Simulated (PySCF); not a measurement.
Gas-phase reaction: 2 InBr + 3 Cl2 ⇌ 2 InCl3 + Br2

Method: PySCF energies plus ideal-gas RRHO corrections (1 bar). † marks an energy on the PBE0/def2-TZVP geometry and frequencies. MP2 freezes the core. All species are closed-shell singlets. B3LYP is the form with VWN-RPA correlation. In: scalar-relativistic def2 core potential, no spin-orbit coupling. Br: all electrons, no relativistic terms. MP2 isn't extrapolated to the basis-set limit.

B3LYP/def2-TZVP† gives ΔH°(298 K) = -566 kJ.

What do r2SCAN/def2-TZVP†, MP2/def2-TZVPP†, MP2/def2-SVP† give?

r2SCAN/def2-TZVP†: -658 kJ; MP2/def2-TZVPP†: -671 kJ; MP2/def2-SVP†: -763 kJ. For scale, ΔH°(298 K) is -566 kJ at this level, -649 kJ at ωB97M-V/def2-TZVP†, and runs from -763 to -415 kJ over the 18 levels computed.
